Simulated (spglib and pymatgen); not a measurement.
```cif
data_Ba6Nd2O18Ru4
_chemical_formula_sum 'Ba6 Nd2 Ru4 O18'
_space_group_name_H-M_alt 'P63/mmc'
_space_group_IT_number 194
_space_group_name_Hall '-P 6c 2c'
_cell_length_a 6.00984
_cell_length_b 6.00984
_cell_length_c 14.92030
_cell_angle_alpha 90.000
_cell_angle_beta 90.000
_cell_angle_gamma 120.000
loop_
_atom_site_label
_atom_site_type_symbol
_atom_site_symmetry_multiplicity
_atom_site_Wyckoff_symbol
_atom_site_fract_x
_atom_site_fract_y
_atom_site_fract_z
_atom_site_occupancy
Ba1 Ba 4 f 0.66667 0.33333 0.10288 1
Ba2 Ba 2 b 0.00000 0.00000 0.25000 1
Nd1 Nd 2 a 0.00000 0.00000 0.00000 1
Ru1 Ru 4 f 0.33333 0.66667 0.16635 1
O1 O 12 k 0.17814 0.35628 0.09267 1
O2 O 6 h 0.01808 0.50904 0.25000 1
```

Problem. How many optical modes are there at Γ, of which symmetry, and which show in IR and Raman spectra?

Solution. Point group 6/mmm, 30 atoms in the primitive cell, 90 modes. Γ = 5A1g + 2A2g + 6B1g + B2g + 6E1g + 8E2g + A1u + 7A2u + 2B1u + 6B2u + 9E1u + 7E2u. Acoustic: A2u + E1u. IR active: 6A2u + 8E1u. Raman active: 5A1g + 6E1g + 8E2g. Silent: 2A2g + 6B1g + B2g + A1u + 2B1u + 6B2u + 7E2u. (Labels as in phonopy's character tables, standard setting.)

Problem. Which tensor components does the point group allow?

Solution. Point group: 6/mmm
Centre of inversion: yes
Chiral (Sohncke) group: no
Spontaneous polarisation: forbidden
Dielectric tensor: 2 independent; non-zero ε11, ε22, ε33
Piezoelectric tensor: all zero
Elastic tensor: 5 independent; non-zero C11, C12, C13, C22, C23, C33, C44, C55, C66

(Cartesian frame: a along x, b in the xy plane; Voigt indices.)

The structure is the DFT-relaxed one (GGA, GGA+U or r2SCAN) of Materials Project entry mp-6018. Worked out with spglib and pymatgen to 0.01 Å.
